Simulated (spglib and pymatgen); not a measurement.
Fe₃Sb₅(IO₃)₃ in P-1

```cif
data_Fe6I6O18Sb10
_chemical_formula_sum 'Fe6 Sb10 I6 O18'
_space_group_name_H-M_alt 'P-1'
_space_group_IT_number 2
_space_group_name_Hall '-P 1'
_cell_length_a 8.14555
_cell_length_b 9.09180
_cell_length_c 12.39656
_cell_angle_alpha 78.954
_cell_angle_beta 85.731
_cell_angle_gamma 70.494
loop_
_atom_site_label
_atom_site_type_symbol
_atom_site_symmetry_multiplicity
_atom_site_Wyckoff_symbol
_atom_site_fract_x
_atom_site_fract_y
_atom_site_fract_z
_atom_site_occupancy
Fe1 Fe 2 i 0.29210 0.01060 0.64730 1
Fe2 Fe 2 i 0.02210 0.96310 0.12860 1
Fe3 Fe 2 i 0.61290 0.09450 0.05870 1
Sb1 Sb 2 i 0.12170 0.81540 0.49900 1
Sb2 Sb 2 i 0.24380 0.16570 0.25720 1
Sb3 Sb 2 i 0.53180 0.21020 0.75440 1
Sb4 Sb 2 i 0.18810 0.27040 0.98020 1
Sb5 Sb 2 i 0.78840 0.32130 0.20180 1
I1 I 2 i 0.28080 0.63920 0.07550 1
I2 I 2 i 0.09800 0.32500 0.68430 1
I3 I 2 i 0.48890 0.30480 0.41980 1
O1 O 2 i 0.14770 0.06110 0.98260 1
O2 O 2 i 0.14020 0.02890 0.52020 1
O3 O 2 i 0.77930 0.10500 0.19590 1
O4 O 2 i 0.43980 0.14050 0.90540 1
O5 O 2 i 0.21470 0.95380 0.23030 1
O6 O 2 i 0.50820 0.02580 0.69800 1
O7 O 2 i 0.03270 0.27020 0.13520 1
O8 O 2 i 0.06990 0.76020 0.65790 1
O9 O 2 i 0.36300 0.20160 0.10540 1
```

**Question.** Decompose the zone-centre vibrations into irreducible representations and say which are IR or Raman active.

**Answer.** Point group -1, 40 atoms in the primitive cell, 120 modes. Γ = 60Ag + 60Au. Acoustic: 3Au. IR active: 57Au. Raman active: 60Ag. Silent: none. (Labels as in phonopy's character tables, standard setting.)

**Question.** Can this crystal be polar, piezoelectric or chiral, and how many independent tensor components has it?

**Answer.** 
| Item | Result |
|---|---|
| Point group | -1 |
| Centre of inversion | yes |
| Chiral (Sohncke) group | no |
| Spontaneous polarisation | forbidden |
| Dielectric tensor | 6 independent; non-zero ε11, ε22, ε33, ε23, ε13, ε12 |
| Piezoelectric tensor | all zero |
| Elastic tensor | 21 independent; non-zero C11, C12, C13, C14, C15, C16, C22, C23, C24, C25, C26, C33, C34, C35, C36, C44, C45, C46, C55, C56, C66 |

(Cartesian frame: a along x, b in the xy plane; Voigt indices.)

Coordinates from mp-1199909 of the Materials Project (computed, not measured). Worked out with spglib and pymatgen to 0.01 Å.
